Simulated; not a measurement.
# KBaBrF2 (perovskite-derived) (P4/mmm): a band-gap study from PBE to G0W0 at the band limit

Wanted: the gap of KBaBrF2 (perovskite-derived) (P4/mmm) by functionals, hybrids and G0W0, carried to the basis limit, with what remains uncertain.

Method: density functionals, hybrids, G0W0, plane waves, PAW.

### 1. Starting point

Symmetry: P4/mmm, No. 123, tetragonal system. Conventional cell: a = 5.149 Å, b = 5.149 Å, c = 5.149 Å, α = 90.00°, β = 90.00°, γ = 90.00°. K has 8 F at 3.64 Å and 4 Br at 3.64 Å nearest. Nearest to Ba lie 4 F at 2.57 Å and 2 Br at 2.57 Å. F has 2 Ba at 2.57 Å nearest. Nearest to Br lie 2 Ba at 2.57 Å and 4 K at 3.64 Å. It derives from KBaF3. Farther neighbours and most contacts between anions are not listed.

Coordinates:

```cif
data_structure
_symmetry_space_group_name_H-M 'P 1'
_symmetry_Int_Tables_number 1
_cell_length_a 5.1492
_cell_length_b 5.1492
_cell_length_c 5.1492
_cell_angle_alpha 90.000
_cell_angle_beta 90.000
_cell_angle_gamma 90.000
_cell_volume 136.53
loop_
_atom_site_label
_atom_site_type_symbol
_atom_site_fract_x
_atom_site_fract_y
_atom_site_fract_z
_atom_site_occupancy
K1 K 0.00000 0.00000 0.00000 1
Ba2 Ba 0.50000 0.50000 0.50000 1
F3 F 0.00000 0.50000 0.50000 1
Br4 Br 0.50000 0.50000 0.00000 1
F5 F 0.50000 0.00000 0.50000 1
```

The start is a generated structure, not a measured one. Spin-orbit coupling is left out unless a step names it. The default PAW set here is soft_2. Its files were made with PBE.

### 2. Relaxing the structure

A relaxation at this level of theory: leftover forces would pass straight into the levels.

This step: DFT, PBE, plane waves, PAW.

File input.yaml:

```yaml
crystal:
  lattice:
    - [5.149241309, 0.0, 0.0]
    - [0.0, 5.149241309, 0.0]
    - [0.0, 0.0, 5.149241309]
  atoms:
    - { symbol: K, position: [0.0, 0.0, 0.0] }
    - { symbol: Ba, position: [0.5, 0.5, 0.5] }
    - { symbol: F, position: [0.0, 0.5, 0.5] }
    - { symbol: Br, position: [0.5, 0.5, 0.0] }
    - { symbol: F, position: [0.5, 0.0, 0.5] }
kpoints:
  mp_grid: { grid: [4, 4, 4] }
hamiltonian:
  xc: pbe
scf:
  occupations: { method: fermi_dirac, width: 0.02 }
relax:
  f_tol: 0.01
  max_steps: 100
  cell: {}
output:
  write_density: true
  write_potential: true
  elf: true
  volumetric_format: npy
```

Run with:

```sh
$ dft run input.yaml --threads 4 --pin off --max-ram 17510MiB --backend cpu --events-out ev --progress --plain --runs-dir out
```

Numbers of over 12 decimals in the logs are rounded to 6 here.

The log of the run:

```text
Engine: dft, aarch64-unknown-linux-gnu
Pseudopotentials: kind: paw
Pseudopotential: K, paw, valence charge 9, recommended cutoff 420 eV (normal), K.paw
Pseudopotential: Ba, paw, valence charge 10, recommended cutoff 420 eV (normal), Ba.paw
Pseudopotential: F, paw, valence charge 7, recommended cutoff 420 eV (normal), F.paw
Pseudopotential: Br, paw, valence charge 7, recommended cutoff 420 eV (normal), Br.paw
Functional definition: PBE
  parameter kappa = 0.804
  parameter beta = 0.066725
  exchange = pbe_x(kappa = kappa, mu = beta*pi^2/3)
  correlation = pbe_c(beta = beta)
Crystal: 5 atoms, lattice volume = 136.531 Å³
Basis set: ecut = 420 eV, 2721 PW (Γ), exchange–correlation on 72×72×72 points (8 copies of the dense FFT grid, shifted against one another)
Bands: 25, of which v1, the nominal top of the filled ones, is band 20 counted from 1 (19 counted from 0)
Symmetry: 16 space group operations
Space group: P4/mmm (ITA 123), of the structure as read, at distance tolerance 5.1e-5 Å
k-points: 18 of 64
Non-local potential: K, projectors of the file, l = 0: 3, l = 1: 2, l = 2: 2
Non-local potential: Ba, projectors of the file, l = 0: 3, l = 1: 2, l = 2: 2, l = 3: 2
Non-local potential: F, projectors of the file, l = 0: 2, l = 1: 2, l = 2: 1
Non-local potential: Br, projectors of the file, l = 0: 2, l = 1: 2, l = 2: 2
PAW form: soft (Blöchl's): semilocal exchange-correlation on the pseudo side does not see the compensation charge
PAW one-centre angular grid: K, 110 points (default); XC on 64 Gauss nodes
PAW one-centre angular grid: Ba, 194 points (default); XC on 64 Gauss nodes
PAW one-centre angular grid: F, 110 points (default); XC on 64 Gauss nodes
PAW one-centre angular grid: Br, 110 points (default); XC on 64 Gauss nodes
Initial density: superposition of atomic densities (neutral atoms: chi_scale 0, normalization atom), corrected by the library's trained network
Initial wavefunctions: pseudopotential atomic-orbital guess
Functional: x = pbe(κ = 0.804, μ = 0.219515), c = pbe(β = 0.066725)
SCF iter   1: F=—  HF=-11893.221771 eV  |F-HF|=—  |Δ(HF+E_count)|=         —  Δρ=3.14e-3  dr2=2.63e-2  ethr=1.77e-3  ⟨swp⟩=10.1  Hψ=2811  notcnv=0
preconditioner: auto → Resta (q_TF=auto, 2.223 Å⁻¹)  ε∞=3.2  [insulator: Δε(μ)=2.387 eV  Ē_g=12.254 eV  σ=0.020 eV  W_gap=1.00  n_scr=26 (ndim 8)  ℏωp=18.0 eV  f_vac=0.151  D(μ)=0.00/eV (n_scr^D=0)  ε∞_Penn≈3.2]
SCF iter   2: F=—  HF=-11893.213529 eV  |F-HF|=—  |Δ(HF+E_count)|=   8.24e-3  Δρ=1.54e-3  dr2=6.78e-3  ethr=6.58e-5  ⟨swp⟩=2.7  Hψ=938  notcnv=0  defer=18
SCF iter   3: F=—  HF=-11893.211649 eV  |F-HF|=—  |Δ(HF+E_count)|=   1.88e-3  Δρ=1.03e-3  dr2=1.69e-3  ethr=1.70e-5  ⟨swp⟩=2.9  Hψ=804  notcnv=0  defer=18
[...]
relax step  16: F+E_penalty+E_count = -11895.84430175 eV  Δ(F+E_penalty+E_count) = -1.456e-3 eV  max|allowed force component| = 5.246e-30 eV/Å  Δτ_max = 0.0000 Å  P = +0.007 GPa  Ω = 166.676 Å³  stress off target by 2.83e-2 GPa  SCF on the basis re-selected at this cell (its energy is not comparable with the rows above)  (6 SCF iters)
basis re-selected at this cell: Δ(F+E_penalty+E_count) = -1.456e-3 eV, ΔP = +0.006 GPa vs the last step (what re-selecting the basis moved, of the pressure what is left beyond the Pulay correction that the steps carried, after the strain that the cell walked since its last selection, with what the two solves' SCF thresholds leave and, on support functions, any second-order correction that the steps lacked; it is no m [...]
SCF converged after 6 iterations
Free energy (F): -11895.844302 eV
Harris-Foulkes:  -11895.844302 eV  (|F-HF|=3.64e-12)
Internal energy: -11895.844302 eV  (E = F + TS)
E sigma→0 (E₀):  -11895.844302 eV
Fermi energy:    2.769438 eV
--- Per-component energies (eV) ---
  E_band       = -321.443670
  E_kinetic    = 970.101081
  E_local      = -2915.509248  (includes V_loc(G=0)·N_el)
  E_nonlocal   = 286.305670
  E_hartree    = 1078.371988
  E_xc         = -729.692660
  E_vxc        = -611.409193  (∫ρ·V_xc dr)
  E_paw        = -8654.800783  (= ΣΔE_a)
  E_vpaw       = -207.680119  (= ΣTr[D̂ρ^β])
  E_aug_tail   = 0.004115  (compensation charges beyond the density's cutoff)
  E_ewald      = -1930.624465
  E_smearing   = -0.000000  (= −TS)
  E_closure    = -0.000000  (closes the sum)
  Σ components = -11895.844302   (vs F -11895.844302, Δ=0.00e0)
--- Forces (eV/Å), atoms counted from 1 ---
  atom   1  K      0.00000000    -0.00000000     0.00000000
  atom   2  Ba     0.00000000    -0.00000000     0.00000000
  atom   3  F      0.00000000     0.00000000     0.00000000
  atom   4  Br    -0.00000000     0.00000000     0.00000000
  atom   5  F     -0.00000000     0.00000000     0.00000000
  max |Σ_I F_I| component: 5.32e-30 eV/Å
--- Stress (GPa, compression-positive) ---
       -0.004269       0.000000       0.000000
        0.000000      -0.004269       0.000000
        0.000000       0.000000       0.028296
  P = ⅓ Tr σ = 0.0066 GPa (0.066 kbar)
--- Band table (eV; the first three rows and the last of 18) ---
  k-point 0: bands = [... 16 lower, 0.1731, 0.2587, 0.6325, 0.6325, 4.8495, 6.9605, 7.4080, 7.4080, ... 1 higher]
  k-point 1: bands = [... 16 lower, 0.1517, 0.1517, 0.6318, 0.6318, 5.1802, 7.0368, 7.4733, 7.7530, ... 1 higher]
  k-point 2: bands = [... 16 lower, 0.1300, 0.1300, 0.6312, 0.6312, 5.5988, 6.9206, 7.1192, 8.4605, ... 1 higher]
  k-point 17: bands = [... 16 lower, -0.3257, 0.1284, 0.1284, 0.2515, 7.0662, 7.4958, 7.4958, 8.3526, ... 1 higher]
--- Relaxed structure (13 steps of the walk, 13 accepted, 3 SCFs on fresh bases) ---
  F+E_penalty+E_count = -11895.84430175 eV   max|allowed force component| = 5.246e-30 eV/Å   (the final SCF, on the basis selected at the relaxed cell)
  cell:  # Å, volume = 166.6759 Å³
    - [4.994975, 0, 0.0]
    - [0, 4.994975, 0.0]
    - [0.0, 0.0, 6.680457]
  atoms:
    - { symbol: K, position: [0, 0, 0.0] }
    - { symbol: Ba, position: [0.5, 0.5, 0.5] }
    - { symbol: F, position: [0, 0.5, 0.5] }
    - { symbol: Br, position: [0.5, 0.5, 0.0] }
    - { symbol: F, position: [0.5, 0, 0.5] }
```

Run time: 26 s. Hardware: 4 threads of Arm Neoverse V1, shared host; peak memory 0.51 GiB.

The steps of the relaxation:

```tsv
step	energy less that of the first step (eV)	largest force component (eV/Å)	pressure (GPa)	volume (Å³)
1	0.0000	0.0000	11.10	136.53
2	-1.1280	0.0000	6.44	142.89
3	-1.8058	0.0000	3.44	147.82
4	-2.1728	0.0000	1.56	151.12
5	-2.2933	0.0000	0.54	152.82
6	-2.2958	0.0000	-0.33	155.76
7	-2.2986	0.0000	0.01	154.37
8*	-2.5117	0.0000	1.58	154.37
9	-2.5876	0.0000	0.73	159.47
10	-2.6084	0.0000	0.14	163.88
11	-2.6083	0.0000	0.02	165.06
12	-2.6081	0.0000	0.00	165.23
13*	-2.6313	0.0000	0.11	165.23
14	-2.6320	0.0000	0.03	166.36
15	-2.6318	0.0000	0.00	166.68
16*	-2.6333	0.0000	0.01	166.68
```

Relaxation steps marked * repeat the geometry before them on a plane-wave basis chosen anew for their cell, so energy and pressure can jump there.

The run keeps the 16 symmetry operations that it works with, so distortions that break them were not tested.

```tsv
cell as run	before	after	change
a (Å)	5.149	4.995	-3.0 %
b (Å)	5.149	4.995	-3.0 %
c (Å)	5.149	6.680	+29.7 %
volume (Å³/atom)	27.31	33.34	+22.1 %
```

The relaxed structure:

```xyz
5
Lattice="4.9950 0.0000 0.0000 0.0000 4.9950 0.0000 0.0000 0.0000 6.6805" Properties=species:S:1:pos:R:3 pbc="T T T"
K     0.0000    0.0000    0.0000
Ba    2.4975    2.4975    3.3402
F     0.0000    2.4975    3.3402
Br    2.4975    2.4975    0.0000
F     2.4975    0.0000    3.3402
```

### 3. PBE bands

Levels along a band path, at the cheap level, show where the edges lie and whether the meshes to come will hold them.

File input.yaml:

```yaml
crystal:
  lattice:
    - [4.9949749231, 0.0, 0.0]
    - [0.0, 4.9949749231, 0.0]
    - [0.0, 0.0, 6.6804568635]
  atoms:
    - { symbol: K, position: [0.0, 0.0, 0.0] }
    - { symbol: Ba, position: [0.5, 0.5, 0.5] }
    - { symbol: F, position: [0.0, 0.5, 0.5] }
    - { symbol: Br, position: [0.5, 0.5, 0.0] }
    - { symbol: F, position: [0.5, 0.0, 0.5] }
kpoints:
  mp_grid: { grid: [6, 6, 4] }
  band_path:
    path:
      - [[0.0, 0.0, 0.0], [0.0, 0.5, 0.0], [0.5, 0.5, 0.0], [0.0, 0.0, 0.0], [0.0, 0.0, 0.5], [0.0, 0.5, 0.5], [0.5, 0.5, 0.5], [0.0, 0.0, 0.5]]
      - [[0.0, 0.5, 0.0], [0.0, 0.5, 0.5]]
      - [[0.5, 0.5, 0.0], [0.5, 0.5, 0.5]]
    npoints: 10
hamiltonian:
  xc: pbe
scf:
  occupations: { method: fermi_dirac, width: 0.02 }
  n_extra_bands: 5
output:
  eigenvalues: true
  forces: true
  stress: true
  write_density: true
  write_potential: true
  elf: true
  volumetric_format: npy
```

The log of the run:

```text
[...]
Crystal: 5 atoms, lattice volume = 166.676 Å³
Basis set: ecut = 420 eV, 3227 PW (Γ), exchange–correlation on 72×72×90 points (8 copies of the dense FFT grid, shifted against one another)
Bands: 25, of which v1, the nominal top of the filled ones, is band 20 counted from 1 (19 counted from 0)
Symmetry: 16 space group operations
[...]
k-points: 30 of 144
[...]
SCF iter   1: F=—  HF=-11895.847579 eV  |F-HF|=—  |Δ(HF+E_count)|=         —  Δρ=1.35e-3  dr2=7.99e-3  ethr=1.77e-3  ⟨swp⟩=9.3  Hψ=4408  notcnv=0
[...]
SCF iter   6: F=-11895.844599 eV  HF=-11895.844599 eV  |F-HF|=8.63e-8  |Δ(HF+E_count)|=   2.12e-6  Δρ=5.53e-6  dr2=9.07e-8  ethr=2.50e-10  ⟨swp⟩=13.2  Hψ=6832  notcnv=0
SCF 1 converged in 6 iterations: F = -11895.844599 eV  dr2 = 9.07e-8
[...]
NSCF: frozen V_eff on 93 k-points
SCF converged after 6 iterations
Free energy (F): -11895.844599 eV
[...]
Internal energy: -11895.844599 eV  (E = F + TS)
E sigma→0 (E₀):  -11895.844599 eV
Fermi energy:    2.773262 eV
[...]
--- Stress (GPa, compression-positive) ---
       -0.006394       0.000000       0.000000
        0.000000      -0.006394       0.000000
        0.000000       0.000000       0.028406
  P = ⅓ Tr σ = 0.0052 GPa (0.052 kbar)
--- Band table (eV; the first three rows and the last of 30) ---
  k-point 0: bands = [... 16 lower, 0.1728, 0.2584, 0.6322, 0.6322, 4.8494, 6.9603, 7.4081, 7.4081, ... 1 higher]
  k-point 1: bands = [... 16 lower, 0.1515, 0.1515, 0.6315, 0.6315, 5.1801, 7.0366, 7.4733, 7.7530, ... 1 higher]
  k-point 2: bands = [... 16 lower, 0.1298, 0.1298, 0.6310, 0.6310, 5.5986, 6.9207, 7.1190, 8.4606, ... 1 higher]
  k-point 29: bands = [... 16 lower, -0.3259, 0.1282, 0.1282, 0.2512, 7.0662, 7.4958, 7.4958, 8.3527, ... 1 higher]
```

Wall time 6.3 s (4 threads); peak memory 0.55 GiB; 22 s of CPU time.

The column dr2 measures how far the density is from self-consistency, as an energy; F and HF (Harris–Foulkes) agree once it is small.

This step gave:

```
pressure             : 0.005206 GPa
filled bands         : 20
gap                  : 4.217 eV
valence top at       : Γ
conduction bottom at : Γ
least direct gap     : 4.217 eV
```

The gap is direct, at Γ.

The electronic bands at the labelled points (eV, zero at the top of the highest nominally filled band):

```tsv
point	band 17	band 18	band 19	band 20	band 21	band 22	band 23	band 24
Γ	-0.46	-0.37	0.00	0.00	4.22	6.33	6.78	6.78
halfway	-0.60	-0.51	-0.38	-0.01	4.88	6.65	6.81	6.97
X	-0.68	-0.55	-0.37	-0.03	6.07	6.39	6.55	7.24
halfway	-0.79	-0.65	-0.46	-0.36	6.37	6.53	6.57	6.77
M	-0.76	-0.76	-0.38	-0.35	6.27	6.51	6.51	7.11
halfway	-0.69	-0.62	-0.49	-0.37	5.39	6.65	6.78	7.35
Γ	-0.46	-0.37	0.00	0.00	4.22	6.33	6.78	6.78
halfway	-0.48	-0.48	0.00	0.00	4.55	6.40	6.84	7.12
Z	-0.50	-0.50	0.00	0.00	4.97	6.29	6.49	7.83
halfway	-0.60	-0.54	-0.53	-0.02	5.64	6.55	6.97	7.81
R	-0.69	-0.59	-0.59	-0.03	6.68	6.80	6.92	7.47
halfway	-0.78	-0.55	-0.51	-0.47	6.61	6.84	7.17	7.41
A	-0.96	-0.50	-0.50	-0.38	6.43	6.86	6.86	7.72
halfway	-0.69	-0.55	-0.50	-0.48	6.03	6.73	7.40	7.45
Z	-0.50	-0.50	0.00	0.00	4.97	6.29	6.49	7.83
jump to X	-0.68	-0.55	-0.37	-0.03	6.07	6.39	6.55	7.24
halfway	-0.67	-0.66	-0.57	-0.03	6.48	6.51	6.68	7.55
R	-0.69	-0.59	-0.59	-0.03	6.68	6.80	6.92	7.47
jump to M	-0.76	-0.76	-0.38	-0.35	6.27	6.51	6.51	7.11
halfway	-0.67	-0.60	-0.60	-0.38	6.34	6.66	6.66	7.84
A	-0.96	-0.50	-0.50	-0.38	6.43	6.86	6.86	7.72
```

Electrostatic potential energy in the ac plane at fractional y = 0.500, with atoms of Ba and F and Br within 0.2 Å of it. With pseudopotentials it is smooth inside the atoms' cores, unlike the true potential.

Values in eV, 18 rows by 14 columns, each cell a mean:
```
  6   6   6   5  -2 -38 -57 -58 -54 -18   3   6   6   6
  6   6   7   6   3 -11 -34 -41 -25  -2   5   6   7   6
  7   7   7   6   5   2  -2  -3   0   4   6   7   7   7
  7   7   7   6   6   5   4   4   4   5   6   7   7   7
  8   7   7   6   5   4   3   2   3   4   5   6   7   8
  8   8   7   5   3  -1  -5  -6  -4   1   4   6   7   8
  4   7   7   4  -2 -14 -23 -25 -20  -8   1   5   7   6
-27 -10   5   2 -10 -27 -35 -37 -33 -20  -3   4   1 -20
-41 -28   0   0 -16 -33 -40 -41 -37 -26  -7   3 -11 -37
-37 -22   2   1 -14 -31 -38 -40 -36 -24  -6   3  -5 -32
 -8   2   6   3  -6 -21 -30 -32 -27 -14  -1   5   6  -3
  8   8   7   5   1  -6 -13 -14 -10  -2   3   6   7   8
  8   8   7   6   4   2   0   0   1   3   5   6   7   8
  7   7   7   6   6   5   4   4   4   5   6   7   7   7
  7   7   7   7   6   4   3   2   3   5   6   7   7   7
  6   7   7   6   4  -2 -15 -19 -10   2   5   7   7   7
  6   6   6   6   1 -26 -52 -56 -45 -10   3   6   7   6
  6   6   6   5  -4 -44 -58 -58 -57 -24   2   6   6   6
```
Columns run along a (5.0 Å; values clipped at the 3rd and 97th percentile), rows up along c (6.7 Å). Atoms in or near the plane, at fractional coordinates: Ba at (0.50, 0.50), F at (0.00, 0.50), Br at (0.50, 0.00).

ELF in the ac plane at fractional y = 0.500, with atoms of Ba and F and Br within 0.2 Å of it. It is the smooth field of the valence electrons, not physical close to the nuclei.

Ten even steps from '_' (0.01) to '@' (0.87), each cell a mean:
```
__..++%%@@%%::..++@@@@##--__
____==##@@@@@@%%@@@@%%**::__
____..++##@@@@@@@@%%**--____
______..--==++++==--::______
..__________......__________
==--..__..==******--____..==
%%**--__++@@@@@@@@%%::..==##
%%%%++..##@@**==%%@@==::##@@
**%%**::%%%%..__==@@++--%%%%
##@@**::%%@@--..**@@==::%%%%
%%%%==..**@@@@%%@@@@--..**%%
**==..__--##%%@@%%**..__--++
::..______..::--::..______::
________....::::::..________
______--++##%%%%##**==::____
____--**%%@@@@@@@@@@%%++..__
__..++%%@@@@**==##@@@@##--__
__..++%%@@##..__--@@@@##--__
```
Columns run along a (5.0 Å), rows up along c (6.7 Å). Atoms in or near the plane, at fractional coordinates: Ba at (0.50, 0.50), F at (0.00, 0.50), Br at (0.50, 0.00).

### 4. PBE+SOC

The many-body steps leave out spin-orbit coupling, so its effect is taken from a two-component run, with twice the bands.

This step: DFT, PBE with spin-orbit coupling, plane waves, PAW.

input.yaml, the sections that differ from step 3:

```yaml
kpoints:
  mp_grid: { grid: [6, 6, 4] }
  band_path:
    path:
      - [0.0, 0.0, 0.0]
      - [0.0, 0.5, 0.0]
      - [0.5, 0.5, 0.0]
      - [0.0, 0.0, 0.5]
      - [0.0, 0.5, 0.5]
      - [0.5, 0.5, 0.5]
    npoints: 1
scf:
  occupations: { method: fixed }
  n_extra_bands: 10
magnetization:
  noncollinear: true
  spin_orbit: true
output:
  eigenvalues: true
  forces: true
  stress: true
# crystal, hamiltonian: as in step 3
```

The log of the run:

```text
[...]
non-collinear run that drives no moment, with spin-orbit: no starting moment large enough to seed its density (crystal.atoms[].spin), no starting occupations that ask for one, no magnetisation constraint and no magnetic field, so the semilocal B_xc is pinned to zero
Crystal: 5 atoms, lattice volume = 166.676 Å³
[...]
k-point 0: bands = [... 36 lower, 0.5603, 0.5603, 0.7522, 0.7522, 4.8491, 4.8491, 6.9596, 6.9596, ... 6 higher]
  k-point 1: bands = [... 36 lower, 0.5299, 0.5299, 0.7504, 0.7504, 5.1798, 5.1798, 7.0359, 7.0359, ... 6 higher]
  k-point 2: bands = [... 36 lower, 0.5220, 0.5220, 0.7489, 0.7489, 5.5982, 5.5982, 6.9200, 6.9200, ... 6 higher]
  k-point 29: bands = [... 36 lower, 0.2192, 0.2192, 0.2512, 0.2512, 7.0657, 7.0657, 7.4691, 7.4691, ... 6 higher]
[key lines of the parts left out:]
SCF converged after 12 iterations
Magnetization: |M| = 0.0000 μB,  M = (+0.0000, +0.0000, +0.0000) μB
Free energy (F): -11900.994193 eV
Fermi energy:    0.752203 eV
P = ⅓ Tr σ = 0.0003 GPa (0.003 kbar)
```

Wall time 26 s (4 threads); peak memory 1 GiB; 1.7 min of CPU time.

Numbers from this step:

- pressure: 2.94e-4 GPa
- gap: 4.097 eV
- valence top at: Γ
- conduction bottom at: Γ
- least direct gap: 4.097 eV

The gap stands −0.12 eV against PBE.

### 5. HSE06

HSE06 mixes in a quarter of exact exchange at short range. Exchange couples all pairs of k points, which makes a full band path dear, so levels are read on the mesh and at chosen points.

This step: DFT, HSE06, plane waves, PAW.

input.yaml: that of step 4 with these lines changed.

```diff
@@ -12,3 +12,3 @@
 kpoints:
-  mp_grid: { grid: [6, 6, 4] }
+  mp_grid: { grid: [4, 4, 2] }
   band_path:
@@ -23,12 +23,7 @@
 hamiltonian:
-  xc: pbe
+  xc: hse06
 scf:
   occupations: { method: fixed }
-  n_extra_bands: 10
-magnetization:
-  noncollinear: true
-  spin_orbit: true
+  n_extra_bands: 5
 output:
   eigenvalues: true
-  forces: true
-  stress: true
```

The log of the run:

```text
[...]
davidson cushion auto → on  (no smearing: the cushion is to keep the highest requested band from converging to the state above it; pin scf.eigensolver.cushion to override)
Crystal: 5 atoms, lattice volume = 166.676 Å³
Basis set: ecut = 420 eV, 3227 PW (Γ)
Bands: 25, of which v1, the nominal top of the filled ones, is band 20 counted from 1 (19 counted from 0)
Symmetry: 16 space group operations
[...]
k-points: 12 of 32
[...]
Fermi energy:    -0.602861 eV
[...]
--- Band table (eV; the first three rows and the last of 12) ---
  k-point 0: bands = [... 16 lower, -0.7792, -0.6961, -0.6961, -0.6547, 5.1648, 7.3400, 7.8499, 7.8499, ... 1 higher]
  k-point 1: bands = [... 16 lower, -0.7703, -0.7703, -0.7436, -0.7436, 5.9203, 7.2712, 7.5117, 8.9731, ... 1 higher]
  k-point 2: bands = [... 16 lower, -0.9740, -0.8037, -0.7323, -0.6472, 5.8419, 7.6765, 7.8368, 8.0505, ... 1 higher]
  k-point 11: bands = [... 16 lower, -1.2614, -1.2320, -0.9010, -0.9010, 7.4361, 7.9147, 7.9147, 8.7581, ... 1 higher]
[key lines of the parts left out:]
Free energy (F): -11903.196773 eV
```

Run time: 45 s. Hardware: 4 threads; peak memory 2.6 GiB; 2.7 min of CPU time.

Numbers from this step:

```yaml
gap: 5.768 eV
valence_top_at: M
conduction_bottom_at: Γ
least_direct_gap: 5.820 eV
```

The gap stands +1.55 eV against PBE, and the valence top moves to (0.500, 0.500, 0.000).

(Continued in part 2 of 2.)

[Paths, hosts, dates, memory and timing lines, banners, echoed tables and standing remarks are left out of the program output.]

[Logs are printed without paths, hosts, clocks, repeated set-up lines and the standing remarks that a program may print on its own settings, such as how far it seeks lower states.]

[Runs of the session that timed out or met a known fault of the program may be left out.]

[Cells called generated may have been cut or substituted from an entry of the Crystallography Open Database or the Materials Project.]

[Hosts, paths, dates, database ids (printed as entryN), source tags and the programs' standing remarks are cut or masked in the printed files.]
